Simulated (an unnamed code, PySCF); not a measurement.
This unnamed-code input computes a CAM-B3LYP/def2-TZVPD energy:

Input for the unnamed code:
```yaml
crystal:
  periodic: [false, false, false]
  atoms:
    - {symbol: Si, position_ang: [-0.27936340, -0.87927088, 0.08303752]}
    - {symbol: C, position_ang: [-1.76209318, -1.76207377, 0.19333369]}
    - {symbol: C, position_ang: [1.32767342, -1.85383545, 0.12136981]}
    - {symbol: Br, position_ang: [0.37158014, 0.84836976, 1.70972352]}
    - {symbol: Br, position_ang: [-0.19618813, 0.40804177, -1.83509368]}
    - {symbol: H, position_ang: [-2.70602073, -1.29246678, -0.06253238]}
    - {symbol: H, position_ang: [-1.83606853, -2.50880836, 0.98263885]}
    - {symbol: H, position_ang: [1.37349683, -2.52688373, -0.73629488]}
    - {symbol: H, position_ang: [1.35490974, -2.44950235, 1.03778957]}
    - {symbol: H, position_ang: [2.19256806, -1.19149498, 0.11560833]}
basis:
  gaussian:
    orbitals: def2-TZVPD
hamiltonian:
  xc: {name: CAM-B3LYP}
total_charge: -1
output: {forces: true}
```

### Question
Write an input for the same energy in PySCF and say what it gives.

### Answer

```python
from pyscf import gto, scf, dft

mol = gto.M(
    atom='''
    Si   -0.27936340   -0.87927088    0.08303752
    C    -1.76209318   -1.76207377    0.19333369
    C     1.32767342   -1.85383545    0.12136981
    Br    0.37158014    0.84836976    1.70972352
    Br   -0.19618813    0.40804177   -1.83509368
    H    -2.70602073   -1.29246678   -0.06253238
    H    -1.83606853   -2.50880836    0.98263885
    H     1.37349683   -2.52688373   -0.73629488
    H     1.35490974   -2.44950235    1.03778957
    H     2.19256806   -1.19149498    0.11560833
    ''',
    basis='def2-tzvpd',
    charge=-1,
    spin=0,
    verbose=4,
)

mf = dft.RKS(mol, xc='camb3lyp').density_fit(auxbasis='def2-universal-jkfit')
mf.grids.level = 3
mf.conv_tol = 1e-9
mf.max_cycle = 100
mf.max_memory = 1500
mf.kernel()
if not mf.converged:
    mf = mf.newton()
    mf.kernel(mf.make_rdm1())
mf.analyze()
```
It gives -5517.40960 Eh, and the unnamed code -5517.40948 Eh, a difference of 0.12 mEh, from the treatment of integrals and grids.

It need not be the lowest isomer of its formula. Whether it binds its extra electron was not tested at this geometry.
